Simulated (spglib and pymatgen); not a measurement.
Rb2CuCl3 structure problem

An unreduced description of a crystal follows.

```cif
data_Cl12Cu4Rb8
_chemical_formula_sum 'Cl12 Cu4 Rb8'
_space_group_name_H-M_alt 'P 1'
_space_group_IT_number 1
_cell_length_a 4.20111
_cell_length_b 12.98828
_cell_length_c 18.54461
_cell_angle_alpha 45.542
_cell_angle_beta 76.907
_cell_angle_gamma 90.000
loop_
_space_group_symop_operation_xyz
  'x, y, z'
loop_
_atom_site_label
_atom_site_type_symbol
_atom_site_fract_x
_atom_site_fract_y
_atom_site_fract_z
_atom_site_occupancy
Cl1 Cl 0.77291 0.74336 0.21942 1
Cl2 Cl 0.68549 0.32606 0.80684 1
Cl3 Cl 0.97926 0.53187 0.51307 1
Cl4 Cl 0.31769 0.28814 0.17464 1
Cl5 Cl 0.61134 0.94455 0.38099 1
Cl6 Cl 0.18549 0.43074 0.30684 1
Cl7 Cl 0.40511 0.04568 0.58722 1
Cl8 Cl 0.47926 0.81247 0.01307 1
Cl9 Cl 0.27291 0.18828 0.71942 1
Cl10 Cl 0.90511 0.15036 0.08722 1
Cl11 Cl 0.11134 0.66395 0.88099 1
Cl12 Cl 0.81769 0.73306 0.67464 1
Cu1 Cu 0.78895 0.17324 0.20338 1
Cu2 Cu 0.80165 0.30318 0.69068 1
Cu3 Cu 0.28895 0.79048 0.70338 1
Cu4 Cu 0.30165 0.68594 0.19068 1
Rb1 Rb 0.05848 0.07811 0.43385 1
Rb2 Rb 0.53212 0.39831 0.46021 1
Rb3 Rb 0.37275 0.59129 0.61958 1
Rb4 Rb 0.03212 0.05175 0.96021 1
Rb5 Rb 0.87275 0.54003 0.11958 1
Rb6 Rb 0.21785 0.88513 0.27448 1
Rb7 Rb 0.55848 0.42467 0.93385 1
Rb8 Rb 0.71785 0.93639 0.77448 1
```

Determine the space group and list the independent atoms.

Orthorhombic, point group mmm, Pearson symbol oP24; the primitive cell holds 24 atoms. Sites, in one of the equivalent choices of origin:

Space group Pnma (No. 62); a = 12.5522 Å, b = 4.2011 Å, c = 12.9883 Å, α = β = γ = 90.00°

```
atom  site  symmetry       x       y       z
----  ----  --------  ------  ------  ------
Rb      4c       .m.  0.1725  0.2500  0.4744
Rb      4c       .m.  0.0132  0.2500  0.8267
Cu      4c       .m.  0.2563  0.2500  0.1914
Cl      4c       .m.  0.4340  0.2500  0.1403
Cl      4c       .m.  0.1402  0.2500  0.0523
Cl      4c       .m.  0.2276  0.7500  0.2775
```

Coordinates from mp-640053 of the Materials Project (computed, not measured). Analysis: spglib and pymatgen, 0.01 Å.
